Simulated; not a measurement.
Unnamed-code run on PtAl2 (I4mm, 3 atoms in the cell): self-consistent single point.

Level of theory: PBE (plane waves, PAW; the unnamed code).

```
CELL_PARAMETERS angstrom
      0.00000     2.96387     2.96387
      2.96387     0.00000     2.96387
      2.96387     2.96387     0.00000
ATOMIC_POSITIONS crystal
  Al 0.25000 0.25000 0.25000
  Al 0.75000 0.75000 0.75000
  Pt 0.00843 0.00843 0.99157
```

Reference input (self-consistent single point, DFT, PBE, plane waves, default PAW files): basis.ecutwfc = 420 eV; kpoints.mp_grid.grid = 10 10 10; hamiltonian.xc = pbe; hamiltonian.pseudopotentials = {kind: paw} (the program's default PAW files); scf.occupations.method = gaussian; scf.occupations.width = 0.1 eV. This run's input differs from it in these lines:

Input for the unnamed code:
```diff
@@ -12,3 +12,3 @@
 kpoints:
-  mp_grid: { grid: [10, 10, 10] }
+  mp_grid: { grid: [11, 11, 11] }
 hamiltonian:
@@ -17,3 +17,3 @@
 scf:
-  occupations: { method: gaussian, width: 0.1 }
+  occupations: { method: gaussian, width: 0.3 }
 output:
```

Output, abridged:

```
SCF iter   1: F=—  HF=-13600.682431 eV  |F-HF|=—  |Δ(HF+E_count)|=         —  Δρ=1.67e-3  dr2=1.58e-3  ethr=1.77e-3  ⟨swp⟩=5.2  Hψ=10061  notcnv=0
all-band conjugate gradients solve this SCF's bands
preconditioner: auto → Kerker (q_TF=auto, 2.398 Å⁻¹)
SCF iter   2: F=—  HF=-13600.682684 eV  |F-HF|=—  |Δ(HF+E_count)|=   2.53e-4  Δρ=8.26e-4  dr2=2.88e-4  ethr=6.59e-6  ⟨swp⟩=2.0  Hψ=3809  notcnv=0
SCF iter   3: F=—  HF=-13600.682738 eV  |F-HF|=—  |Δ(HF+E_count)|=   5.43e-5  Δρ=2.27e-4  dr2=2.55e-5  ethr=1.20e-6  ⟨swp⟩=2.1  Hψ=2996  notcnv=0
SCF iter   4: F=—  HF=-13600.682701 eV  |F-HF|=—  |Δ(HF+E_count)|=   3.73e-5  Δρ=4.57e-5  dr2=1.13e-6  ethr=1.06e-7  ⟨swp⟩=2.4  Hψ=2964  notcnv=0
iter 5 did not close the SCF: its close was put off for the readings that it lacked (scf_convergence_deferred on its scf_iter line)
SCF iter   5: F=-13600.682701 eV  HF=-13600.682701 eV  |F-HF|=5.66e-10  |Δ(HF+E_count)|=   3.05e-7  Δρ=8.76e-6  dr2=5.73e-8  ethr=4.71e-9  ⟨swp⟩=2.4  Hψ=2916  notcnv=0
SCF iter   6: F=-13600.682701 eV  HF=-13600.682701 eV  |F-HF|=1.60e-9  |Δ(HF+E_count)|=   1.82e-9  Δρ=2.37e-6  dr2=5.52e-9  ethr=2.39e-10  ⟨swp⟩=2.6  Hψ=7246  notcnv=0
SCF 1 converged in 6 iterations: F = -13600.682701 eV  dr2 = 5.52e-9
Free energy (F): -13600.682701 eV
Internal energy: -13600.626710 eV  (E = F + TS)
E sigma→0 (E₀):  -13600.654705 eV
Entropy (-TS):   -0.055991 eV (-18.664 meV/atom)
Fermi energy:    11.264229 eV
--- Forces (eV/Å), atoms counted from 1 ---
  atom   1  Al    -0.00000000    -0.00000000     0.21109847
  atom   2  Al    -0.00000000    -0.00000000     0.21109847
  atom   3  Pt     0.00000000     0.00000000    -0.42219357
--- Stress (GPa, compression-positive) ---
        1.447505       0.000000       0.000000
        0.000000       1.447505       0.000000
        0.000000       0.000000       1.360576
  P = ⅓ Tr σ = 1.4185 GPa (14.185 kbar)
  The stress holds the Pulay correction. Without it, at fixed plane waves, as pw.x and ABINIT print it: P = 1.3607 GPa
```

The run converged in 6 iterations. Against the reference run the free energy drops by 5.4 meV/atom, the pressure moves little (1.36 to 1.42 GPa) and the largest force hardly changes (0.421 to 0.422 eV/Å).

The starting cell has typed, rounded lattice constants, without a prior relaxation at this level. Its lattice was rescaled by up to half a per cent. One atom was moved a little off its site on purpose. Spin polarisation is off. The unnamed code's pressure includes its estimate of the finite-basis (Pulay) stress.
